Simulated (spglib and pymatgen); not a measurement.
Film: Dy(TiGa2)2, I4/mmm (No. 139), a = b = 6.7207 Å, c = 5.4242 Å, α = β = γ = 90.00°.

Substrate: SrTiO3, Pm-3m (No. 221), a = b = c = 3.9127 Å, α = β = γ = 90.00°; face (111).

### Question
Find a small coincidence cell for low-index faces of Dy(TiGa2)2 on SrTiO3 (111), and its misfit.

### Answer
This is not unique; one that fits is lattice matching after Zur and McGill, cells up to 250 Å², about 3 % in length and 1 % in angle, strain as put on the film; geometry alone, chemistry at the interface ignored.

```tsv
film face	film meshes	substrate meshes	area (Å²)	side 1 (Å)	side 2 (Å)	angle (°)	strain 1 (%)	strain 2 (%)
(001)	3	5	132.6	9.58	14.64	70.9	+0.8	-2.6
(100)	none	–	–	–	–	–	–	–
(110)	1	1	26.5	5.53	5.53	60.0	+2.0	+1.1
(101)	none	–	–	–	–	–	–	–
```

SrTiO3: Coordinates from mp-5229 of the Materials Project (computed, not measured).

Coordinates from mp-1025364 of the Materials Project (computed, not measured). Analysis: spglib and pymatgen, 0.01 Å.
